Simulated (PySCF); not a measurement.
Gas-phase reaction: 5 AlH(CH₃)₂ = 5 AlH₃ + 2 C₃H₇ (n-propyl) + C₄H₆ (butadiene)

Computed with PySCF and rigid-rotor harmonic-oscillator thermochemistry at 1 bar. † marks an energy on the PBE0/def2-TZVP geometry and frequencies; other levels use their own. Open shells (unrestricted): C₃H₇ (n-propyl) (multiplicity 2); the rest are closed-shell singlets. No R ln 2 is added for the mirror-image form of C₃H₇ (n-propyl). Methyl groups turn as free rotors in AlH(CH₃)₂. AlH(CH₃)₂, AlH₃: computed as isolated molecules; such fragments, hydroxides, amides, oligomers or adducts are transient or little studied in the gas. The harmonic model lacks anharmonicity and excited electronic states, which grow with temperature; levels with a mode under 35 cm⁻¹ are left out. Internal rotation in C₃H₇ (n-propyl), C₄H₆ (butadiene) is treated as a harmonic vibration of one conformer, which makes the entropy rough.

```tsv
level	ΔE electronic, kJ	ΔH°(298 K), kJ	ΔS°(298 K), J/K	ΔG°(600 K), kJ
BLYP/def2-TZVP†	921	853	335	652
HF/def2-TZVP†	753	685	335	484
PBE/def2-SVP	979	911	330	713
PBE0/def2-TZVP	1015	947	335	746
ωB97M-V/def2-TZVP†	1027	959	335	758
```
ΔH° is lowest at HF/def2-TZVP† and highest at ωB97M-V/def2-TZVP†. No reference value is set beside these.
